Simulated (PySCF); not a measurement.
Si(H)2(Cl)(OH) (ClH3OSi), SMILES O[SiH2]Cl. Coordinates come from a r2SCAN-D4/def2-TZVP optimisation. The values are those of a single conformer.

Computed with r2SCAN-D4/def2-TZVP run with PySCF 2.14.0.

Harmonic wavenumbers (cm⁻¹): 203, 291, 537, 616, 734, 834, 908, 928, 975, 2235, 2281, 3861. Rotational constants (GHz): 19.80, 4.008, 3.497; symmetry number 1.

### Question
Work out the zero-point energy and the ideal-gas rigid-rotor harmonic-oscillator thermochemistry at 298.15 K and 1 atm.

### Answer
ZPE = ½ Σ hcν = ½ × 14402 cm⁻¹ = 20.59 kcal/mol. H − E(el) = 23.99 kcal/mol. Entropy in cal/(mol K): translation 39.15, rotation 24.56, vibration 5.38, total 69.09. G − E(el) = 3.39 kcal/mol. Cp = 16.37 cal/(mol K).
